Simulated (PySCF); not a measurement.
Gas-phase reaction: In₂O + 2 F ⇌ 2 InF + O

Computed with PySCF (xtb for GFN2) and rigid-rotor harmonic-oscillator thermochemistry at 1 bar. † marks an energy on the PBE0/def2-TZVP geometry and frequencies; other levels use their own. MP2 and CCSD(T) freeze the core. Open shells (unrestricted): F (multiplicity 2, electronic degeneracy 6), O (multiplicity 3, electronic degeneracy 9); the rest are closed-shell singlets. GFN2 has no spin-polarisation term. Spin-orbit splitting is ignored; it lowers the true energy and changes the entropy of F, O. B3LYP is the form with VWN-RPA correlation. In: scalar-relativistic def2 core potential, no spin-orbit coupling. MP2 isn't extrapolated to the basis-set limit; its ΔH°(298 K) is -275.9 kJ in def2-SVP and -292.6 kJ in def2-TZVPP. CCSD(T) isn't extrapolated to the basis-set limit; its ΔH°(298 K) is -268.5 kJ in def2-SVP and -286.2 kJ in def2-TZVPP. The harmonic model lacks anharmonicity and excited electronic states, which grow with temperature; levels with a mode under 35 cm⁻¹ are left out. Soft modes under 120 cm⁻¹ make the harmonic entropy rough for In₂O. Warning, large T1 diagnostic: In₂O (CCSD(T)/def2-TZVPP†).

```csv
level,"ΔE electronic, kJ","ΔH°(298 K), kJ","ΔS°(298 K), J/K","ΔG°(600 K), kJ"
B3LYP/def2-TZVP†,-307,-310,8,-314
CCSD(T)/def2-TZVPP†,-284,-286,8,-290
GFN2-xTB,-66,-69,21,-80
M06-2X/def2-TZVP†,-298,-300,8,-304
MP2/def2-SVP†,-273,-276,8,-280
MP2/def2-TZVPP†,-290,-293,8,-297
PBE/def2-TZVP†,-309,-312,8,-316
PBE0/def2-SVP†,-279,-282,8,-286
r2SCAN/def2-TZVP†,-295,-297,8,-301
LDA/def2-TZVP†,-327,-329,8,-333
ωB97X-V/def2-TZVP†,-301,-304,8,-308
```
ΔH° is lowest at LDA/def2-TZVP† and highest at GFN2-xTB. No reference value is set beside these.
